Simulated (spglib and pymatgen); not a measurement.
Simulated powder pattern, Fe Kα, λ = 1.93735 Å (kinematic, ideal powder, no thermal factors, no anomalous dispersion; the 14 strongest lines at most, above 1 %, up to 2θ = 90°):

| 2θ (°) | I/Imax (%) |
|---|---|
| 26.31 | 14 |
| 37.55 | 14 |
| 46.56 | 23 |
| 48.48 | 100 |
| 54.16 | 1.3 |
| 54.26 | 5.7 |
| 61.19 | 13 |
| 61.29 | 8.8 |
| 80.14 | 4.3 |
| 80.23 | 12 |
| 86.13 | 9.1 |
| 87.63 | 16 |
| 87.81 | 22 |

Q: Which structure gives this pattern?
A. Ta2Be, I4/mcm (No. 140), a = b = 6.0189 Å, c = 4.9023 Å, α = β = γ = 90.00°
B. TaBe3, R-3m, hexagonal axes (No. 166), a = b = 4.5497 Å, c = 20.9015 Å, α = β = 90.00°, γ = 120.00°
C. TaS2, R3m, hexagonal axes (No. 160), a = b = 3.3376 Å, c = 18.9852 Å, α = β = 90.00°, γ = 120.00°
D. Ta3Be2, P4/mbm (No. 127), a = b = 6.5111 Å, c = 3.3287 Å, α = β = γ = 90.00°

A: A, Ta2Be, I4/mcm (No. 140), a = b = 6.0189 Å, c = 4.9023 Å, α = β = γ = 90.00°

Other candidates: TaBe3, DFT-relaxed, Materials Project mp-1102049; TaS2, DFT-relaxed, Materials Project mp-10014; Ta3Be2, DFT-relaxed, Materials Project mp-1078957.

Coordinates from mp-11278 of the Materials Project (computed, not measured). Analysis: spglib and pymatgen, 0.01 Å.
